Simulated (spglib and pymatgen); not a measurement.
Space group P6₃/mmc (No. 194); a = 4.4215 Å, b = 4.4215 Å, c = 15.8276 Å, α = 90.00°, β = 90.00°, γ = 120.00°

```tsv
atom	site	symmetry	x	y	z
Tm	2b	-6m2	0.0000	0.0000	0.2500
Tm	2a	-3m.	0.0000	0.0000	0.0000
Zn	4f	3m.	0.3333	0.6667	0.1631
Sn	4f	3m.	0.6667	0.3333	0.1129
```

The cell is strained by +3 % along [010]; perpendicular directions and fractional coordinates are kept.

Problem. What space group results, and how do the sites split?

Solution. Orthorhombic, point group mmm (order 8, from 24), Pearson symbol oS24. Sites in one of the equivalent settings:

Space group Cmcm (No. 63); a = 4.554 Å, b = 7.658 Å, c = 15.828 Å, α = β = γ = 90.00°

| atom | site | symmetry | x | y | z |
|---|---|---|---|---|---|
| Tm | 4c | m2m | 0.0000 | 0.0000 | 0.2500 |
| Tm | 4a | 2/m.. | 0.0000 | 0.0000 | 0.0000 |
| Zn | 8f | m.. | 0.0000 | 0.6667 | 0.1631 |
| Sn | 8f | m.. | 0.0000 | 0.3333 | 0.1129 |

Coordinates from mp-1207958 of the Materials Project (computed, not measured). Analysis: spglib and pymatgen, 0.01 Å.
